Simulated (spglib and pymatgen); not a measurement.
```yaml
crystal:
  lattice:
    - [4.33460, -4.51333, 0.00000]
    - [4.33460, 4.51333, 0.00000]
    - [-0.21472, 0.00000, 5.98478]
  atoms:
    - { symbol: Cs, position: [0.08465, 0.08465, 0.41624] }
    - { symbol: Ge, position: [0.62905, 0.62905, 0.88353] }
    - { symbol: I, position: [0.57020, 0.57020, 0.40799] }
    - { symbol: I, position: [0.07120, 0.62090, 0.90212] }
    - { symbol: I, position: [0.62090, 0.07120, 0.90212] }
```

Compute the reciprocal basis b1, b2, b3 (a_i·b_j = 2π δ_ij).

rows in 1/Å:
```
 0.7248  -0.6961   0.0260
 0.7248   0.6961   0.0260
 0.0000   0.0000   1.0499
```

Zone volume 1.059 Å⁻³.

How many irreducible k-points remain of a Γ-centred 4×4×4 mesh, with time reversal?

24 of 64.

Structure: Materials Project mp-642690, relaxed with DFT. Analysis: spglib and pymatgen, 0.01 Å.
